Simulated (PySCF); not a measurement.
Gas-phase reaction: BH₂F + 3 BF₃ ⇌ 4 BF₂ + 2 HF

Computed with PySCF (xtb for GFN2) and rigid-rotor harmonic-oscillator thermochemistry at 1 bar. † marks an energy on the PBE0/def2-TZVP geometry and frequencies; other levels use their own. Open shells (unrestricted): BF₂ (multiplicity 2); the rest are closed-shell singlets. GFN2 has no spin-polarisation term. BH₂F: computed as isolated molecules; such fragments, hydroxides, amides, oligomers or adducts are transient or little studied in the gas.

PBE0/def2-TZVP gives ΔH°(298 K) = 1143 kJ.

Q: What do PBE0/def2-SVP†, GFN2-xTB, ωB97X-V/def2-TZVP† give?

A: PBE0/def2-SVP†: 1218 kJ; GFN2-xTB: 1354 kJ; ωB97X-V/def2-TZVP†: 1202 kJ. For scale, ΔH°(298 K) is 1143 kJ at this level, 1214 kJ at ωB97M-V/def2-TZVP†, and runs from 1044 to 1354 kJ over the 20 levels computed († marks an energy on the PBE0/def2-TZVP geometry).
